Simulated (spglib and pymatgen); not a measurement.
An unreduced description of a crystal follows.

```yaml
crystal:
  lattice:
    - [2.13560, -5.04472, 8.38756]
    - [2.13560, -5.04472, 0.00000]
    - [0.00000, 10.08945, 0.00000]
  atoms:
    - { symbol: Cd, position: [0.76602, 0.51506, 0.82454] }
    - { symbol: Cd, position: [0.16780, 0.11328, 0.82454] }
    - { symbol: Cd, position: [0.66780, 0.61328, 0.53724] }
    - { symbol: Cd, position: [0.26602, 0.01506, 0.53724] }
    - { symbol: Nd, position: [0.96691, 0.31417, 0.11540] }
    - { symbol: Nd, position: [0.46691, 0.81417, 0.24638] }
    - { symbol: Pd, position: [0.46691, 0.81417, 0.95802] }
    - { symbol: Pd, position: [0.96691, 0.31417, 0.40376] }
```

Q: Find the space group, the conventional cell and the occupied Wyckoff positions.

A: Orthorhombic, point group mmm, Pearson symbol oS16; the primitive cell holds 8 atoms. Sites, in one of the equivalent choices of origin:

Space group Cmcm (No. 63); a = 4.271 Å, b = 10.089 Å, c = 8.388 Å, α = 90.00°, β = 90.00°, γ = 90.00°

| atom | site | symmetry | x | y | z |
|---|---|---|---|---|---|
| Nd | 4c | m2m | 0.0000 | 0.0655 | 0.7500 |
| Cd | 8f | m.. | 0.0000 | 0.6437 | 0.0491 |
| Pd | 4c | m2m | 0.0000 | 0.2229 | 0.2500 |

Coordinates from mp-1080579 of the Materials Project (computed, not measured). Worked out with spglib and pymatgen to 0.01 Å.
